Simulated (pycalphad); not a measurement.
An equivalent pycalphad script:

```python
from pycalphad import Database, equilibrium, calculate, variables as v
import numpy as np
db = Database('COST507.tdb')
comps = ['AL', 'LI', 'MG', 'VA']
phases = ['AL12MG17', 'AL2LI3', 'AL4LI9', 'ALLI', 'ALLIMG_TAU', 'ALMG_BETA', 'ALMG_EPS', 'ALMG_GAMMA', 'BCC_A2', 'FCC_A1', 'HCP_A3', 'LIQUID']
eq = equilibrium(db, comps, phases, {v.X('LI'): 0.0302, v.X('MG'): 0.136, v.T: np.arange(1600, 349, -25), v.P: 101325, v.N: 1}, output=['HM', 'SM'])
```

Source of the numbers: pycalphad with the COST 507 light-alloy database (1999); pressure 1 atm. No gas phase is included, though pure Mg would boil below 1327 °C. The data set is of 1999 and partly superseded. Amounts are mole fractions of atoms. Kinetics are ignored, which matters at the lower temperatures.

Results at three of the temperatures:

```
T = 1600.00 K, P = 101325 Pa, N = 1 mol of atoms
G = -99708 J/mol, H = 47896 J/mol, S = 92.25 J/(mol K)  (SER reference)
chemical potentials (J/mol): Al -94116, Li -145650, Mg -123788
phase             fraction      x(Al)      x(Li)      x(Mg)
LIQUID              1.0000     0.8338     0.0302     0.1360
```

```
T = 1500.00 K, P = 101325 Pa, N = 1 mol of atoms
G = -90585 J/mol, H = 44693 J/mol, S = 90.19 J/(mol K)  (SER reference)
chemical potentials (J/mol): Al -85207, Li -135456, Mg -113594
phase             fraction      x(Al)      x(Li)      x(Mg)
LIQUID              1.0000     0.8338     0.0302     0.1360
```

```
T = 400.00 K, P = 101325 Pa, N = 1 mol of atoms
G = -13864 J/mol, H = 1198 J/mol, S = 37.66 J/(mol K)  (SER reference)
chemical potentials (J/mol): Al -11806, Li -47035, Mg -19117
phase             fraction      x(Al)      x(Li)      x(Mg)
FCC_A1              0.6301     0.9713     0.0098     0.0190
ALMG_BETA           0.3192     0.6114       none     0.3886
ALLI                0.0507     0.5253     0.4746   5.61e-05
```

Changes of the phase set, refined by bisection:

```json
[
 {"T (°C)": "592.2", "phases above": "liquid", "phases below": "fcc + liquid"},
 {"T (°C)": "453.5", "phases above": "fcc + liquid", "phases below": "fcc"},
 {"T (°C)": "407.6", "phases above": "fcc", "phases below": "ALMG_BETA + fcc"},
 {"T (°C)": "290.9", "phases above": "ALMG_BETA + fcc", "phases below": "ALLI + ALMG_BETA + fcc"}
]
```

Database names, with the compositions (at.%) that they take in these runs: ALMG_BETA: Al 61 Mg 39; ALLI: Al 52 Li 47. FCC_A1 is fcc. An entry "none" or "no" means that the model of the phase leaves that element out.
